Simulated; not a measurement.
Molecule: C2H3N, charge 0, multiplicity 1. 
Geometry from a B3LYP-D3(BJ)/def2-TZVP optimisation:
SMILES: [C-]#[N+]C
```xyz
6

C     -1.1048     0.0069    -0.0265
N      0.3127    -0.0019     0.0075
C      1.4768    -0.0092     0.0354
H     -1.4600    -0.6890    -0.7861
H     -1.4990    -0.2921     0.9445
H     -1.4620     1.0085    -0.2642
```
Charge 0, spin multiplicity 1.

Property: vertical ionisation energy (to the doublet state of charge +1; each state is the SCF solution reached for its spin; the molecule has degenerate orbitals, so one determinant may break the symmetry; the UHF <S^2> is 1.17 for the doublet (pure: 0.75); for the doublet T1 is 0.051), in eV. Cores are frozen in the correlated levels unless marked. UHF or UKS for open shells. No spin-orbit coupling. No relativistic terms. CBS marks a two-point X^-3 extrapolation of the correlation energy; Hartree-Fock from the larger set. [CCSD(T)-MP2]/basis is that difference in the basis named.

RI-MP2/CBS(aug-cc-pVTZ,aug-cc-pVQZ)+[CCSD(T)-MP2]/aug-cc-pVTZ gives 11.43 eV.

Q: Another calculation gave 11.16 eV. Which level was it?
(A) CAM-B3LYP/def2-TZVPD
(B) SVWN5/def2-TZVPD
(C) PBE/def2-TZVPD

A: C, PBE/def2-TZVPD. The others give 11.34 (SVWN5), 11.47 (CAM-B3LYP) eV.
